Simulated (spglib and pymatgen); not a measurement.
Ba₂V(SiO₄)₂ in P4bm

Space group P4bm (No. 100); a = b = 8.5162 Å, c = 5.2549 Å, α = β = γ = 90.00°

| atom | site | symmetry | x | y | z |
|---|---|---|---|---|---|
| Ba | 4c | ..m | 0.3287 | 0.1713 | 0.9991 |
| V | 2a | 4.. | 0.0000 | 0.0000 | 0.5380 |
| Si | 4c | ..m | 0.1296 | 0.3704 | 0.5200 |
| O | 2a | 4.. | 0.0000 | 0.0000 | 0.2251 |
| O | 8d | 1 | 0.0772 | 0.2057 | 0.6519 |
| O | 2b | 2.mm | 0.0000 | 0.5000 | 0.6308 |
| O | 4c | ..m | 0.1287 | 0.3713 | 0.2164 |

In the conventional cell, repeated periodically, the O atom at (0.0000, 0.5000, 0.6308) of the first cell is replaced by Sc; no atom relaxes.

Question: Give the symmetry of the changed crystal and its independent sites.

Answer: Orthorhombic, point group mm2 (order 4, from 8), Pearson symbol oS52. (No energy is implied.) Sites in one of the equivalent settings:

Space group Cmm2 (No. 35); a = b = 12.0437 Å, c = 5.2549 Å, α = β = γ = 90.00°

```
atom  site  symmetry       x       y       z
----  ----  --------  ------  ------  ------
Ba      4e       m..  0.0000  0.3287  0.9991
Ba      4d       .m.  0.1713  0.0000  0.9991
V       4c       ..2  0.2500  0.2500  0.5380
Si      4e       m..  0.0000  0.1296  0.5200
Si      4d       .m.  0.3704  0.0000  0.5200
O       4c       ..2  0.2500  0.2500  0.2251
O       8f         1  0.1086  0.1857  0.6519
O       8f         1  0.3143  0.1086  0.6519
O       2a       mm2  0.0000  0.0000  0.6308
Sc      2b       mm2  0.0000  0.5000  0.6308
O       4e       m..  0.0000  0.1287  0.2164
O       4d       .m.  0.3713  0.0000  0.2164
```

Coordinates from mp-19179 of the Materials Project (computed, not measured). (spglib and pymatgen; tolerance 0.01 Å.)
